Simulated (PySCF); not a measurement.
Gas-phase reaction: 6 InI + O2 → 2 InI3 + 2 In2O

Method: PySCF energies plus ideal-gas RRHO corrections (1 bar). † marks an energy on the PBE0/def2-TZVP geometry and frequencies. MP2 and CCSD(T) freeze the core. Open shells (unrestricted): O2 (multiplicity 3); the rest are closed-shell singlets. B3LYP is the form with VWN-RPA correlation. I, In: scalar-relativistic def2 core potential, no spin-orbit coupling. MP2 isn't extrapolated to the basis-set limit. CCSD(T) isn't extrapolated to the basis-set limit. Warning, large T1 diagnostic: In2O (CCSD(T)/def2-TZVPP†).

```json
[
 {"level": "B3LYP/def2-TZVP†", "ΔH°(298 K), kJ": "-298"},
 {"level": "BLYP/def2-TZVP†", "ΔH°(298 K), kJ": "-272"},
 {"level": "CCSD(T)/def2-SVP†", "ΔH°(298 K), kJ": "?"},
 {"level": "CCSD(T)/def2-TZVPP†", "ΔH°(298 K), kJ": "-428"},
 {"level": "HF/def2-TZVP†", "ΔH°(298 K), kJ": "?"},
 {"level": "M06-2X/def2-TZVP†", "ΔH°(298 K), kJ": "?"},
 {"level": "MP2/def2-SVP†", "ΔH°(298 K), kJ": "-456"},
 {"level": "MP2/def2-TZVPP†", "ΔH°(298 K), kJ": "-477"},
 {"level": "PBE/def2-TZVP†", "ΔH°(298 K), kJ": "?"},
 {"level": "PBE0/def2-SVP†", "ΔH°(298 K), kJ": "-292"},
 {"level": "ωB97X-V/def2-TZVP†", "ΔH°(298 K), kJ": "-411"}
]
```

Question: What belongs in the gaps?

Answer: 
- CCSD(T)/def2-SVP†, ΔH°(298 K), kJ: -379
- HF/def2-TZVP†, ΔH°(298 K), kJ: -240
- M06-2X/def2-TZVP†, ΔH°(298 K), kJ: -403
- PBE/def2-TZVP†, ΔH°(298 K), kJ: -329
